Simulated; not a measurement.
# Elastic response of random alloy of the zinc-blende GaP-InP line, x = 0.625 (64 atoms): runs compared

How stiff is random alloy of the zinc-blende GaP-InP line, x = 0.625 (64 atoms), and how do its levels respond to strain?

Computed with an electronic-structure code: Kohn-Sham DFT, RPBE, PAW (set soft_2), plane waves.

### Step 1. The cell as built

The cell holds 64 atoms: 12 Ga, 32 P and 20 In. Its edges and angles: a = 11.582 Å, b = 11.582 Å, c = 11.582 Å, α = 90.0°, β = 90.0°, γ = 90.0°. It derives from GaP and InP. Zinc-blende GaP-InP: 64 atoms, 20 of 32 Ga sites given to In at random, cell and internal coordinates interpolated linearly between the end members (Vegard's rule); not relaxed, displaced by a Gaussian of 0.02 Å. Lattice constants are starting values near those of PBE.

Limits known from the start: Only the Γ point is sampled.

### Step 2. The reference run

The reference is a single point at the end of the relaxation.

Every strained cell starts from the geometry of this run, and its atoms are relaxed with the cell held.

Its input, with most atom lines left out:

```yaml
crystal:
  lattice:
    - [11.69246, 0.00012, 0.0008]
    - [0.00012, 11.69829, 0.00077]
    - [0.0008, 0.00077, 11.69257]
  atoms:
    - { symbol: Ga, position: [0.9963, 0.99689, 0.99729] }
    - { symbol: P, position: [0.11572, 0.11503, 0.11817] }
    - { symbol: In, position: [0.99706, 0.25181, 0.24521] }
    - { symbol: P, position: [0.12445, 0.37546, 0.37417] }
    - { symbol: In, position: [0.25006, 0.99328, 0.24784] }
    - { symbol: P, position: [0.37471, 0.12376, 0.3762] }
    - { symbol: In, position: [0.24529, 0.24758, 0.99788] }
    [... atom lines 8 to 64 left out ...]
kpoints:
  mp_grid: { grid: [1, 1, 1] }
hamiltonian:
  xc: rpbe
scf:
  occupations: { method: fixed }
output:
  forces: true
  stress: true
  populations: intrinsic
  dos:
    method: { smearing: { sigma: 0.08 } }
    de: 0.1
    projected: { site_lists: { Ga: [Ga], In: [In], P: [P] } }
  eigenvalues: true
  write_density: true
  write_potential: true
  volumetric_format: npy
```

```
free energy per atom   : -2842.0319 eV/atom
r.m.s. force component : 0.00176 eV/Å
pressure               : 4.81e-5 GPa
```

Filled and empty levels are parted by 0.623 eV at Γ alone; the mesh holds the band edges only if they fold onto it, so the gap at this level can be narrower or closed, while semilocal functionals tend to narrow gaps against experiment.

### Step 3. The runs

Each row is one run, on 4 threads of Arm Neoverse V1, shared host. The free energy is the program's total, comparable only between runs with the same functional, potentials and atoms.

```tsv
run	atoms	outcome	ionic steps, all passes	free energy (eV)	time	host memory (GiB)
Single point at the start	64	converged	-	-181886.830	13 s	1.8
Cell and atoms relaxed	64	converged	5	-181890.040	66 s	1.8
Single point at the relaxed geometry	64	converged	-	-181890.040	26 s	1.9
Volume -3 %	64	converged	2	-181889.750	33 s	1.9
Volume +3 %	64	converged	2	-181889.779	35 s	2.0
Volume -6 %	64	converged	2	-181888.811	37 s	1.9
Volume +6 %	64	converged	3	-181889.060	57 s	2.0
Volume -10 %	64	converged	2	-181886.342	36 s	1.8
Stretched by 1 % along x	64	converged	2	-181889.992	35 s	1.9
Compressed by 1 % along x	64	converged	2	-181889.992	34 s	1.9
Sheared by 2 % in xy	64	converged	2	-181889.947	38 s	1.9
```

In some runs the program notes that the SCF threshold is loose for the stress.

### Step 4. Pressure against volume

Atoms are relaxed at each volume, in the scaled cell.

```tsv
volume change (%)	volume (Å³/atom)	energy change (meV/atom)	pressure (GPa)	largest move on relaxing (Å)	bonds	gap (eV)
-10	22.491	57.79	8.16	0.02	128	1.20
-6	23.490	19.21	4.34	0.01	128	0.973
-3	24.240	4.53	2.00	0.00	128	0.804
+0	24.990	0.00	0.00	-	128	0.623
+3	25.739	4.08	-1.69	0.00	128	0.445
+6	26.489	15.32	-3.09	0.01	128	0.281
```

### Step 5. Uniaxial strain and shear

Stress (GPa, compression positive) less that of the relaxed cell, atoms relaxed:

```tsv
strain	xx	yy	zz	xy	energy change (meV/atom)
stretched by 1 % along x	-0.946	-0.422	-0.422	-0.001	0.76
compressed by 1 % along x	0.968	0.458	0.458	0.001	0.75
sheared by 2 % in xy	0.018	0.019	0.000	-0.911	1.46
```

### Step 6. What came out

The bulk modulus, from the slope of pressure against ln V over the three points nearest the relaxed volume, is 61.6 GPa; a quadratic over all points gives a pressure derivative of about 4.9. The gap goes from 1.20 eV at the smallest volume to 0.281 eV at the largest, -5.7 eV per unit of ln V by a straight line, on the run's k-points. In the Cartesian axes of the cell, finite differences give C11 = 95.7, C12 = 44.0, C13 = 44.0 and C66 = 45.5 GPa (the shear of 2 % is the engineering strain, εxy = 0.01). The mean of C11, C12 and C13, which equals the bulk modulus in a cubic or isotropic solid, is 61.2 GPa: it agrees with the bulk modulus within 10 %.

Caveats: Strains are finite and relaxations stop at the force tolerance of the input, which can leave moduli too stiff; they are those of a static cell at zero temperature. Volumes are changed with the cell's shape held, so in an anisotropic solid the modulus lies over the one under free hydrostatic load. The program notes that the SCF threshold of the relaxations is loose for the stress. The host structure and its lattice constant were typed by rule, without a check against the phase diagram.

The DFT runs together took 6.9 min of wall time.

[Logs are printed without paths, hosts, clocks, repeated set-up lines and the standing remarks that a program may print on its own settings, such as how far it seeks lower states.]

[Hosts, paths, dates, database ids (printed as entryN), source tags and the programs' standing remarks are cut or masked in the printed files.]
